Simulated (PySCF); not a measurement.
Gas-phase reaction: c-Si₃H₆ + C₃H₈ + C₃H₄ (allene) ⇌ 3 (CH₃)₂Si

Computed with PySCF (xtb for GFN2) and rigid-rotor harmonic-oscillator thermochemistry at 1 bar. † marks an energy on the PBE0/def2-TZVP geometry and frequencies; other levels use their own. CCSD(T) freezes the core. 6-31G* has spherical d functions here. All species are closed-shell singlets. B3LYP is the form with VWN-RPA correlation. No R ln 2 is added for the mirror-image form of (CH₃)₂Si. c-Si₃H₆, (CH₃)₂Si: computed as isolated molecules; such fragments, hydroxides, amides, oligomers or adducts are transient or little studied in the gas. CCSD(T) isn't extrapolated to the basis-set limit; its ΔH°(298 K) is 118.9 kJ in def2-SVP and 88.9 kJ in def2-TZVPP. The harmonic model lacks anharmonicity and excited electronic states, which grow with temperature; levels with a mode under 35 cm⁻¹ are left out. Internal rotation in C₃H₈, (CH₃)₂Si is treated as a harmonic vibration of one conformer, which makes the entropy rough.

| level | ΔE electronic, kJ | ΔH°(298 K), kJ | ΔS°(298 K), J/K | ΔG°(2000 K), kJ |
|---|---|---|---|---|
| B3LYP/6-31G* | 92 | 112 | 84 | -58 |
| BLYP/def2-TZVP† | 86 | 104 | 73 | -46 |
| CCSD(T)/def2-SVP† | 101 | 119 | 73 | -32 |
| GFN2-xTB | 88 | 126 | 84 | -16 |
| HF/6-31G* | 68 | 87 | 102 | -121 |
| ωB97M-V/def2-TZVP† | 48 | 66 | 73 | -84 |
ΔH° is lowest at ωB97M-V/def2-TZVP† and highest at GFN2-xTB. No reference value is set beside these.
